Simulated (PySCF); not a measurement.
Gas-phase reaction: 2 SnH₃F → SnH₄ + F₂ + SnH₂

Method: PySCF energies plus ideal-gas RRHO corrections (1 bar). † marks an energy on the PBE0/def2-TZVP geometry and frequencies. MP2 freezes the core. All species are closed-shell singlets. B3LYP is the form with VWN-RPA correlation. Sn: scalar-relativistic def2 core potential, no spin-orbit coupling. SnH₃F, SnH₂: computed as isolated molecules; such fragments, hydroxides, amides, oligomers or adducts are transient or little studied in the gas. MP2 isn't extrapolated to the basis-set limit.

```json
[
 {"level": "B3LYP/def2-TZVP†", "ΔH°(298 K), kJ": "684"},
 {"level": "MP2/def2-TZVPP†", "ΔH°(298 K), kJ": "[?]"},
 {"level": "PBE/def2-TZVP†", "ΔH°(298 K), kJ": "668"},
 {"level": "ωB97M-V/def2-TZVP†", "ΔH°(298 K), kJ": "[?]"},
 {"level": "ωB97X-V/def2-TZVP†", "ΔH°(298 K), kJ": "717"}
]
```

Some entries are withheld; supply them.


- MP2/def2-TZVPP†, ΔH°(298 K), kJ: 736
- ωB97M-V/def2-TZVP†, ΔH°(298 K), kJ: 706
